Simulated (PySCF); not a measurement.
CH4GeO2. Atoms are numbered in the order given.

```xyz
8

O      2.3817     0.2443    -0.3556
C      1.4422    -0.4653    -0.0993
Ge    -0.4145     0.3024     0.0591
O     -1.6163    -1.0161     0.2390
H      1.5772    -1.5721     0.0703
H     -0.5187     1.1175     1.3582
H     -0.7049     1.1644    -1.1904
H     -1.8677    -1.4222    -0.6005
```

Coordinates come from a B3LYP-D3(BJ)/def2-SVP optimisation. The structure was generated by enumeration, and PubChem lists no compound with its InChIKey, so it may never have been made. One conformer was computed; it need not be the lowest.

Method: HF/pcSseg-1 run with PySCF.

GIAO shieldings, no solvent; atoms listed in one row are averaged. δ = σ(ref) − σ: ¹⁷O against H2O (σ = 333.0 ppm); ¹³C against TMS (σ = 192.6 ppm); ⁷³Ge against GeH4 (σ = 1776.1 ppm); ¹H against TMS (σ = 31.99 ppm), references at their B3LYP-D3(BJ)/def2-TZVP geometries, non-relativistic.

Computed chemical shifts:
```csv
nucleus,atoms,count,δ (ppm)
¹⁷O,O1,1,958.7
¹⁷O,O4,1,-20.7
¹³C,C2,1,239.7
⁷³Ge,Ge3,1,170.8
¹H,H5,1,11.85
¹H,H7,1,4.91
¹H,H6,1,4.82
¹H,H8,1,1.26
```
